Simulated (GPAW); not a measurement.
# What relaxation does to the transmission of 10 junctions

A junction put together from bond lengths is quick to compute. How far is its transmission from that of the relaxed structure, and is geometry or basis the larger error?

Set-up. Relaxation in the dzp basis, within the symmetry of the start (GPAW, PBE, forces under 0.05 eV/Å; an orbital basis tends to overbind), lead ends held. Transmission: GPAW 26.7.0 in a basis of numerical atomic orbitals with PAW setups; lead and junction are solved self-consistently in repeated cells 9 Å or more across, their Hamiltonian and overlap matrices go into Green's functions with semi-infinite leads (ASE), and T is the Landauer transmission at zero bias, at the junction cell's Fermi level, for one spin or as the mean of both where a run is spin-polarised.

The runs side by side:

| junction | largest move (Å) | T as built, dzp | T relaxed, dzp | T relaxed, sz |
| --- | --- | --- | --- | --- |
| hexatriene-1,6-dithiol between two Cu chains | 1.35 | 6.7e−05 | 3.0e−06 | 3.0e−06 |
| Al chain with a Pt atom on top of one atom | 1.19 | 0.864 | 0.753 | 0.765 |
| Pb chain with an H atom on top of one atom | 0.57 | 2.2 | 2.14 | 2.13 |
| CN in line between two Ti chains | 0.33 | 2.01 | 0.242 | 0.264 |
| Nb chain with one O atom in line | 0.26 | 3.59 | 0.81 | 0.976 |
| H2 in line between two Sn chains | 0.24 | 2.01 | 1.15 | 1.12 |
| thiophene-2,5-dithiol between two Cu chains | 0.20 | 9.6e−04 | 3.5e−04 | 0.00102 |
| In chain with one Li atom in line | 0.05 | 0.63 | 0.547 | 0.555 |
| C2 in line between two Li chains | 0.04 | 0.0113 | 0.00792 | 0.0317 |
| In chain with a P atom bridging one bond | 0.04 | 0.602 | 0.599 | 0.601 |

What this shows: Relaxation raises T in 0 junctions, lowers it in 8 and leaves it within 5 % in 2. The largest change as a ratio is for hexatriene-1,6-dithiol between two Cu chains, from 6.7e−05 to 3.0e−06. Moves over 0.6 Å, in 2 junctions, go beyond an adjustment of bond lengths: chain atoms buckled, a molecule turned or bonds were remade. In 8 of 10 cases the geometry matters more than the step from dzp to the minimal basis. The link between the largest move and the size of the change (r = 0.45) is weak or rests on one or two junctions.

**Limits.** The cell length was held, so a junction may stay under tension or compression; the symmetry of the start was kept, and lower structures may exist. An evenly spaced straight chain is an idealisation of an electrode: free chains dimerise or zigzag, and their density of states has sharper edges than a bulk metal's. No run was spin-polarised, so magnetic states weren't tested. Spin-orbit coupling is left out, which matters for the heavier atoms here. Junctions whose dzp lead is shut at the Fermi level or whose end layer misses the lead by over 0.25 eV were left out, as were moves over 1.5 Å.

Measured cost of this study's runs, whether or not they are used above (GPAW, PBE, LCAO), on shared hosts:

| run | formula | atoms | k-mesh | basis | transverse mesh | hardware | runs | wall time |
| --- | --- | --- | --- | --- | --- | --- | --- | --- |
| relaxation | various | 13 to 26 | 1×1×2 to 1×1×3 | dzp | – | 1 thread of Arm Neoverse V1 | 6 | 2.6 to 51 min each |
| transmission | various | 13 to 26 | 1×1×2 to 1×1×3 | dzp; sz(dzp) | 1×1 | 1 thread of Arm Neoverse V1 | 18 | 33 s to 7.5 min each |
| relaxation | Al15Pt; Cu12H2C4S3; Li6C | 14 to 21 | 1×1×2 to 1×1×3 | dzp | – | 1 thread of Arm Neoverse V2 | 3 | 3.4 to 15 min each |
| transmission | Al15Pt; Cu12H2C4S3; Li6C | 14 to 21 | 1×1×2 to 1×1×3 | dzp; sz(dzp) | 1×1 | 1 thread of Arm Neoverse V2 | 9 | 28 to 71 s each |
| relaxation | Ti16CN | 18 | 1×1×2 | dzp | – | 1 thread of Intel Xeon Platinum 8488C (Sapphire Rapids) | 1 | 1.7 h |
| transmission | Ti16CN | 18 | 1×1×2 | dzp; sz(dzp) | 1×1 | 1 thread of Intel Xeon Platinum 8488C (Sapphire Rapids) | 3 | 6.3 to 13 min each |
